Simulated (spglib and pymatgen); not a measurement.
A powder of PrCuSb2 is tetragonal.

Simulated powder pattern, Co Kα, λ = 1.79026 Å (kinematic, ideal powder, no thermal factors, no anomalous dispersion; the 18 strongest lines at most, above 1 %, up to 2θ = 90°):

| 2θ (°) | I/Imax (%) |
|---|---|
| 30.39 | 9.8 |
| 31.23 | 20 |
| 35.21 | 16 |
| 38.85 | 27 |
| 39.54 | 100 |
| 40.91 | 8.9 |
| 48.35 | 44 |
| 53.98 | 7.2 |
| 57.69 | 17 |
| 58.19 | 6.5 |
| 58.69 | 6.8 |
| 63.69 | 13 |
| 65.15 | 9.1 |
| 70.79 | 14 |
| 73.58 | 7.3 |
| 78.52 | 15 |
| 84.25 | 24 |
| 85.13 | 4.5 |

Task: Index the lines and give the lattice centring and cell parameters.

Result: Centring P, a = 4.3712 Å, b = 4.3712 Å, c = 10.2460 Å, α = 90.00°, β = 90.00°, γ = 90.00°. Lines: 30.39° (003), 31.23° (102), 35.21° (111), 38.85° (103), 39.54° (112), 40.91° (004), 48.35° (200), 53.98° (114), 57.69° (105), 58.19° (203), 58.69° (212), 63.69° (213), 65.15° (204), 70.79° (220), 73.58° (116), 78.52° (215), 84.25° (312), 85.13° (224). The structure behind the pattern has space group P4/nmm, origin choice 1 (No. 129); the lines alone need not fix it.

Coordinates from mp-19848 of the Materials Project (computed, not measured). (spglib and pymatgen; tolerance 0.01 Å.)
